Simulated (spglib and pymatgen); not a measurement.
```cif
data_Au3Gd3Mg3
_chemical_formula_sum 'Gd3 Mg3 Au3'
_space_group_name_H-M_alt 'P-62m'
_space_group_IT_number 189
_space_group_name_Hall 'P -6 -2'
_cell_length_a 7.48284
_cell_length_b 7.48284
_cell_length_c 4.27714
_cell_angle_alpha 90.000
_cell_angle_beta 90.000
_cell_angle_gamma 120.000
loop_
_atom_site_label
_atom_site_type_symbol
_atom_site_symmetry_multiplicity
_atom_site_Wyckoff_symbol
_atom_site_fract_x
_atom_site_fract_y
_atom_site_fract_z
_atom_site_occupancy
Gd1 Gd 3 f 0.00000 0.41268 0.00000 1
Mg1 Mg 3 g 0.24280 0.24280 0.50000 1
Au1 Au 1 a 0.00000 0.00000 0.00000 1
Au2 Au 2 d 0.33333 0.66667 0.50000 1
```

**Question.** Which lines does a powder of this crystal give with Ag Kα radiation (λ = 0.560885 Å)?

**Answer.** Simulated powder pattern, Ag Kα, λ = 0.560885 Å (kinematic, ideal powder, no thermal factors, no anomalous dispersion; the 30 strongest lines at most, above 1 %, up to 2θ = 30°):

```json
[
 {"2θ (°)": "4.96", "d (Å)": "6.480", "I/Imax (%)": "5.1", "hkl": "(1 0 -1 0)"},
 {"2θ (°)": "8.60", "d (Å)": "3.741", "I/Imax (%)": "48", "hkl": "(1 1 -2 0)"},
 {"2θ (°)": "9.01", "d (Å)": "3.570", "I/Imax (%)": "28", "hkl": "(1 0 -1 1)"},
 {"2θ (°)": "9.93", "d (Å)": "3.240", "I/Imax (%)": "12", "hkl": "(2 0 -2 0)"},
 {"2θ (°)": "11.43", "d (Å)": "2.816", "I/Imax (%)": "62", "hkl": "(1 1 -2 1)"},
 {"2θ (°)": "12.47", "d (Å)": "2.583", "I/Imax (%)": "100", "hkl": "(2 0 -2 1)"},
 {"2θ (°)": "13.15", "d (Å)": "2.449", "I/Imax (%)": "13", "hkl": "(2 1 -3 0)"},
 {"2θ (°)": "14.92", "d (Å)": "2.160", "I/Imax (%)": "38", "hkl": "(3 0 -3 0)"},
 {"2θ (°)": "15.07", "d (Å)": "2.139", "I/Imax (%)": "26", "hkl": "(0002)"},
 {"2θ (°)": "15.16", "d (Å)": "2.125", "I/Imax (%)": "39", "hkl": "(2 1 -3 1)"},
 {"2θ (°)": "17.24", "d (Å)": "1.871", "I/Imax (%)": "17", "hkl": "(2 2 -4 0)"},
 {"2θ (°)": "17.38", "d (Å)": "1.857", "I/Imax (%)": "17", "hkl": "(1 1 -2 2)"},
 {"2θ (°)": "17.95", "d (Å)": "1.797", "I/Imax (%)": "12", "hkl": "(3 1 -4 0)"},
 {"2θ (°)": "18.08", "d (Å)": "1.785", "I/Imax (%)": "5.3", "hkl": "(2 0 -2 2)"},
 {"2θ (°)": "19.49", "d (Å)": "1.657", "I/Imax (%)": "19", "hkl": "(3 1 -4 1)"},
 {"2θ (°)": "20.05", "d (Å)": "1.611", "I/Imax (%)": "8.1", "hkl": "(2 1 -3 2)"},
 {"2θ (°)": "21.27", "d (Å)": "1.520", "I/Imax (%)": "29", "hkl": "(3 0 -3 2)"},
 {"2θ (°)": "21.33", "d (Å)": "1.515", "I/Imax (%)": "4.1", "hkl": "(4 0 -4 1)"},
 {"2θ (°)": "22.88", "d (Å)": "1.414", "I/Imax (%)": "12", "hkl": "(4 1 -5 0)"},
 {"2θ (°)": "22.98", "d (Å)": "1.408", "I/Imax (%)": "15", "hkl": "(2 2 -4 2)"},
 {"2θ (°)": "23.04", "d (Å)": "1.404", "I/Imax (%)": "31", "hkl": "(3 2 -5 1)"},
 {"2θ (°)": "23.52", "d (Å)": "1.376", "I/Imax (%)": "11", "hkl": "(3 1 -4 2)"},
 {"2θ (°)": "24.11", "d (Å)": "1.343", "I/Imax (%)": "6.8", "hkl": "(4 1 -5 1)"},
 {"2θ (°)": "24.30", "d (Å)": "1.332", "I/Imax (%)": "7.8", "hkl": "(1 1 -2 3)"},
 {"2θ (°)": "24.82", "d (Å)": "1.305", "I/Imax (%)": "15", "hkl": "(2 0 -2 3)"},
 {"2θ (°)": "26.13", "d (Å)": "1.240", "I/Imax (%)": "16", "hkl": "(5 0 -5 1)"},
 {"2θ (°)": "26.31", "d (Å)": "1.232", "I/Imax (%)": "8.1", "hkl": "(2 1 -3 3)"},
 {"2θ (°)": "27.51", "d (Å)": "1.180", "I/Imax (%)": "13", "hkl": "(4 1 -5 2)"},
 {"2θ (°)": "27.56", "d (Å)": "1.177", "I/Imax (%)": "6.2", "hkl": "(4 2 -6 1)"},
 {"2θ (°)": "29.08", "d (Å)": "1.117", "I/Imax (%)": "5.6", "hkl": "(3 1 -4 3)"}
]
```

Structure: Materials Project mp-580154, relaxed with DFT. By spglib and pymatgen, symprec 0.01 Å.
